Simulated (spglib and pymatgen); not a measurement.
```cif
data_Lu4Pr4Se12
_chemical_formula_sum 'Pr4 Lu4 Se12'
_space_group_name_H-M_alt 'Cmcm'
_space_group_IT_number 63
_space_group_name_Hall '-C 2c 2'
_cell_length_a 4.03296
_cell_length_b 13.09683
_cell_length_c 9.94817
_cell_angle_alpha 90.000
_cell_angle_beta 90.000
_cell_angle_gamma 90.000
loop_
_atom_site_label
_atom_site_type_symbol
_atom_site_symmetry_multiplicity
_atom_site_Wyckoff_symbol
_atom_site_fract_x
_atom_site_fract_y
_atom_site_fract_z
_atom_site_occupancy
Pr1 Pr 4 c 0.00000 0.25204 0.25000 1
Lu1 Lu 4 a 0.00000 0.00000 0.00000 1
Se1 Se 4 c 0.00000 0.08444 0.75000 1
Se2 Se 8 f 0.00000 0.64185 0.06096 1
```

Question: How many optical modes are there at Γ, of which symmetry, and which show in IR and Raman spectra?

Answer: Point group mmm, 10 atoms in the primitive cell, 30 modes. Γ = 4Ag + 3B1g + B2g + 4B3g + 2Au + 6B1u + 6B2u + 4B3u. Acoustic: B1u + B2u + B3u. IR active: 5B1u + 5B2u + 3B3u. Raman active: 4Ag + 3B1g + B2g + 4B3g. Silent: 2Au. (Labels as in phonopy's character tables, standard setting.)

The structure is the DFT-relaxed one (GGA, GGA+U or r2SCAN) of Materials Project entry mp-13326. Worked out with spglib and pymatgen to 0.01 Å.
